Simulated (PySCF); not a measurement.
Gas-phase reaction: 4 CH3SiCl3 + 2 C2H2 (acetylene) ⇌ 4 H2CSiH2 + 3 CCl4 + C

Method: PySCF energies (xtb for GFN2) plus ideal-gas RRHO corrections (1 bar). † marks an energy on the PBE0/def2-TZVP geometry and frequencies; other levels use their own. 6-31G* has spherical d functions here. Open shells (unrestricted): C (multiplicity 3); the rest are closed-shell singlets. GFN2 has no spin-polarisation term. Spin-orbit splitting is ignored; it lowers the true energy and changes the entropy of C. B3LYP is the form with VWN-RPA correlation. H2CSiH2: computed as isolated molecules; such fragments, hydroxides, amides, oligomers or adducts are transient or little studied in the gas.

```tsv
level	ΔH°(298 K), kJ
B3LYP/6-31G*	…
GFN2-xTB	2525
PBE0/def2-QZVP†	2997
PBE0/def2-SVP†	2972
r2SCAN/def2-TZVP†	…
```

**Question.** What belongs in the gaps?

**Answer.** 
- B3LYP/6-31G*, ΔH°(298 K), kJ: 2875
- r2SCAN/def2-TZVP†, ΔH°(298 K), kJ: 3011
